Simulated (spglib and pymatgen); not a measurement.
Cs$_{2}$LiV$_{3}$F$_{12}$: one structure

A powder of Cs2LiV3F12 is trigonal.

Simulated powder pattern, Ag Kα, λ = 0.560885 Å (kinematic, ideal powder, no thermal factors, no anomalous dispersion; the 18 strongest lines at most, above 1 %, up to 2θ = 30°):

| 2θ (°) | I/Imax (%) |
|---|---|
| 6.07 | 16 |
| 8.52 | 26 |
| 8.64 | 59 |
| 10.00 | 70 |
| 10.05 | 100 |
| 10.16 | 17 |
| 12.15 | 26 |
| 13.15 | 22 |
| 13.39 | 22 |
| 14.86 | 15 |
| 15.72 | 40 |
| 15.89 | 16 |
| 17.09 | 40 |
| 17.34 | 29 |
| 19.18 | 25 |
| 19.84 | 12 |
| 23.30 | 19 |
| 23.62 | 15 |

Question: Assign Miller indices and find the cell.

Answer: Centring R, a = 7.551 Å, b = 7.551 Å, c = 18.106 Å, α = 90.00°, β = 90.00°, γ = 120.00°. Lines: 6.07° (0 1 -1 2), 8.52° (1 1 -2 0), 8.64° (1 0 -1 4), 10.00° (0 2 -2 1), 10.05° (1 1 -2 3), 10.16° (0 1 -1 5), 12.15° (0 2 -2 4), 13.15° (2 1 -3 1), 13.39° (1 0 -1 7), 14.86° (2 1 -3 4), 15.72° (3 0 -3 3)+(0 3 -3 3), 15.89° (0 2 -2 7), 17.09° (2 2 -4 0), 17.34° (2 0 -2 8), 19.18° (1 3 -4 4), 19.84° (4 0 -4 1), 23.30° (1 4 -5 3)+(4 1 -5 3), 23.62° (1 2 -3 11). The structure behind the pattern has space group R-3m, hexagonal axes (No. 166); the lines alone need not fix it.

The structure is the DFT-relaxed one (GGA, GGA+U or r2SCAN) of Materials Project entry mp-1226312. Worked out with spglib and pymatgen to 0.01 Å.
